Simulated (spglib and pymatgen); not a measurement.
**Gd$_{2}$MgNi$_{2}$: one structure**

Here is the system:

```
Gd2MgNi2
1.0
    7.41306     0.00000     0.00000
    0.00000     7.41306     0.00000
    0.00000     0.00000     3.71504
Gd Mg Ni
4 2 4
Direct
  0.82725   0.67275   0.50000
  0.17275   0.32725   0.50000
  0.67275   0.17275   0.50000
  0.32725   0.82725   0.50000
  0.00000   0.00000   0.00000
  0.50000   0.50000   0.00000
  0.38168   0.11832   0.00000
  0.61832   0.88168   0.00000
  0.11832   0.61832   0.00000
  0.88168   0.38168   0.00000
```

What is the symmetry of this crystal? Give space group, standard cell and sites.

Tetragonal, point group 4/mmm, Pearson symbol tP10; the primitive cell holds 10 atoms. Sites, in one of the equivalent choices of origin:

Space group P4/mbm (No. 127); a = b = 7.4131 Å, c = 3.7150 Å, α = β = γ = 90.00°

| atom | site | symmetry | x | y | z |
|---|---|---|---|---|---|
| Gd | 4h | m.2m | 0.1727 | 0.3273 | 0.5000 |
| Mg | 2a | 4/m.. | 0.0000 | 0.0000 | 0.0000 |
| Ni | 4g | m.2m | 0.3817 | 0.1183 | 0.0000 |

The structure is the DFT-relaxed one (GGA, GGA+U or r2SCAN) of Materials Project entry mp-1205657. Worked out with spglib and pymatgen to 0.01 Å.
